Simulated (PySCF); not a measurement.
CH2ClFOSi, SMILES C([Si@H](F)Cl)=O.

The structure is a stationary point at B3LYP-D3(BJ)/def2-SVP. The structure was generated by enumeration; whether it is a known compound was not checked. Other conformers were not sampled.

The numbers are results of PySCF with TDA-CAM-B3LYP/def2-SVPD, not measurements.

Vertical excitations. Isolated molecule, no solvent.

Computed UV-visible absorptions:
```json
[
 {"state": "S1", "energy (eV)": "3.25", "λ (nm)": "382", "f": "0.002", "main pairs": "HOMO→LUMO 95 %"},
 {"state": "S2", "energy (eV)": "6.73", "λ (nm)": "184", "f": "0.004", "main pairs": "HOMO→LUMO+1 66 %, HOMO→LUMO+2 22 %"},
 {"state": "S3", "energy (eV)": "6.95", "λ (nm)": "178", "f": "0.005", "main pairs": "HOMO−1→LUMO 72 %"},
 {"state": "S4", "energy (eV)": "7.28", "λ (nm)": "170", "f": "0.004", "main pairs": "HOMO→LUMO+3 69 %, HOMO−1→LUMO 13 %"},
 {"state": "S5", "energy (eV)": "7.39", "λ (nm)": "168", "f": "0.029", "main pairs": "HOMO−2→LUMO 83 %"},
 {"state": "S6", "energy (eV)": "7.45", "λ (nm)": "166", "f": "0.077", "main pairs": "HOMO→LUMO+2 63 %, HOMO→LUMO+1 21 %"},
 {"state": "S7", "energy (eV)": "8.13", "λ (nm)": "152", "f": "0.036", "main pairs": "HOMO→LUMO+4 49 %, HOMO−3→LUMO 31 %"},
 {"state": "S8", "energy (eV)": "8.23", "λ (nm)": "151", "f": "0.098", "main pairs": "HOMO−3→LUMO 41 %, HOMO→LUMO+4 31 %, HOMO−5→LUMO 8 %"},
 {"state": "S9", "energy (eV)": "8.42", "λ (nm)": "147", "f": "0.015", "main pairs": "HOMO−5→LUMO 53 %, HOMO−3→LUMO 15 %, HOMO−6→LUMO 12 %"},
 {"state": "S10", "energy (eV)": "8.54", "λ (nm)": "145", "f": "0.028", "main pairs": "HOMO−1→LUMO+1 32 %, HOMO→LUMO+6 29 %, HOMO→LUMO+7 15 %, HOMO→LUMO+5 11 %"},
 {"state": "T1", "energy (eV)": "2.51", "λ (nm)": "494", "f": "0", "main pairs": "HOMO→LUMO 95 %"},
 {"state": "T2", "energy (eV)": "5.61", "λ (nm)": "221", "f": "0", "main pairs": "HOMO−4→LUMO 73 %"},
 {"state": "T3", "energy (eV)": "6.41", "λ (nm)": "194", "f": "0", "main pairs": "HOMO→LUMO+1 58 %, HOMO→LUMO+2 27 %"},
 {"state": "T4", "energy (eV)": "6.60", "λ (nm)": "188", "f": "0", "main pairs": "HOMO−1→LUMO 49 %, HOMO−5→LUMO 13 %, HOMO−2→LUMO 12 %"}
]
```
Triplets are in the Tamm–Dancoff approximation.
